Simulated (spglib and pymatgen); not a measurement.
Rb₂TaCuS₄: orthorhombic, a = 5.6126 Å, b = 13.8416 Å, c = 24.3265 Å, α = 90.00°, β = 90.00°, γ = 90.00°.

### Question
Give the spacings of the planes (0 -1 3) and (0 -1 2) and the angle between them.

### Answer
d(0 -1 3) = 6.997 Å, d(0 -1 2) = 9.137 Å, angle between normals 10.9°; both lie in the zone [100].

### Question
Compute d for (-1 2 1) and (1 1 -2) and their interplanar angle.

### Answer
d(-1 2 1) = 4.291 Å, d(1 1 -2) = 4.782 Å, angle between normals 120.4°; both lie in the zone [-5 -1 -3].

### Question
Give the spacings of the planes (132) and (223) and the angle between them.

### Answer
d(132) = 3.420 Å, d(223) = 2.476 Å, angle between normals 27.3°; both lie in the zone [5 1 -4].

Structure: Materials Project mp-11923, relaxed with DFT. By spglib and pymatgen, symprec 0.01 Å.
